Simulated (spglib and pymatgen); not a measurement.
An unreduced description of a crystal follows.

```
CELL_PARAMETERS angstrom
      0.00000     0.00000    -8.83304
      0.00000   -10.03586     0.00000
     -4.41279     5.01793     0.00000
ATOMIC_POSITIONS crystal
  Al 0.48931 0.37569 0.26749
  Al 0.78814 0.41734 0.81721
  Al 0.64266 0.63443 0.81721
  Al 0.23931 0.01869 0.27189
  Al 0.69048 0.16536 0.81721
  Al 0.98931 0.31350 0.12021
  Al 0.98931 0.20701 0.36693
  Al 0.73931 0.01869 0.27189
  Al 0.98931 0.65729 0.26749
  Al 0.98931 0.01050 0.51421
  Al 0.73931 0.56401 0.36253
  Al 0.83596 0.94827 0.81721
  Al 0.28814 0.16536 0.81721
  Al 0.19048 0.41734 0.81721
  Al 0.33596 0.63443 0.81721
  Al 0.48931 0.57220 0.12021
  Al 0.23931 0.56401 0.36253
  Al 0.48931 0.26920 0.51421
  Al 0.48931 0.92541 0.36693
  Al 0.14266 0.94827 0.81721
  Fe 0.23931 0.29135 0.31721
  Fe 0.73931 0.29135 0.31721
  Fe 0.73931 0.79135 0.31721
  Fe 0.23931 0.79135 0.31721
  Lu 0.98931 0.66451 0.81721
  Lu 0.48931 0.91819 0.81721
```

Reduce this cell to its standard setting and name the space group.

Orthorhombic, point group mmm, Pearson symbol oS52; the primitive cell holds 26 atoms. Sites, in one of the equivalent choices of origin:

Space group Cmcm (No. 63); a = 8.826 Å, b = 10.036 Å, c = 8.833 Å, α = β = γ = 90.00°

```json
[
 {"atom": "Lu", "site": "4c", "symmetry": "m2m", "x": "0.0000", "y": "0.1268", "z": "0.7500"},
 {"atom": "Al", "site": "8f", "symmetry": "m..", "x": "0.0000", "y": "0.6260", "z": "0.0488"},
 {"atom": "Al", "site": "8e", "symmetry": "2..", "x": "0.2273", "y": "0.0000", "z": "0.0000"},
 {"atom": "Al", "site": "8f", "symmetry": "m..", "x": "0.0000", "y": "0.1569", "z": "0.0966"},
 {"atom": "Al", "site": "8g", "symmetry": "..m", "x": "0.2749", "y": "0.1408", "z": "0.2500"},
 {"atom": "Al", "site": "8g", "symmetry": "..m", "x": "0.1515", "y": "0.3706", "z": "0.2500"},
 {"atom": "Fe", "site": "8d", "symmetry": "-1", "x": "0.2500", "y": "0.2500", "z": "0.0000"}
]
```

The structure is the DFT-relaxed one (GGA, GGA+U or r2SCAN) of Materials Project entry mp-1210893. Analysis: spglib and pymatgen, 0.01 Å.
